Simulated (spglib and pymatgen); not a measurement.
BaSr3 in P6₃/mmc

Space group P6₃/mmc (No. 194); a = b = 8.761 Å, c = 7.119 Å, α = β = 90.00°, γ = 120.00°

```json
[
 {"atom": "Ba", "site": "2d", "symmetry": "-6m2", "x": "0.6667", "y": "0.3333", "z": "0.2500"},
 {"atom": "Sr", "site": "6h", "symmetry": "mm2", "x": "0.1650", "y": "0.3300", "z": "0.2500"}
]
```

**Question.** Do the factor-group analysis of the Γ-point phonons.

**Answer.** Point group 6/mmm, 8 atoms in the primitive cell, 24 modes. Γ = A1g + A2g + 2B1g + E1g + 3E2g + 2A2u + B1u + B2u + 3E1u + E2u. Acoustic: A2u + E1u. IR active: A2u + 2E1u. Raman active: A1g + E1g + 3E2g. Silent: A2g + 2B1g + B1u + B2u + E2u. (Labels as in phonopy's character tables, standard setting.)

The structure is the DFT-relaxed one (GGA, GGA+U or r2SCAN) of Materials Project entry mp-984699. (spglib and pymatgen; tolerance 0.01 Å.)
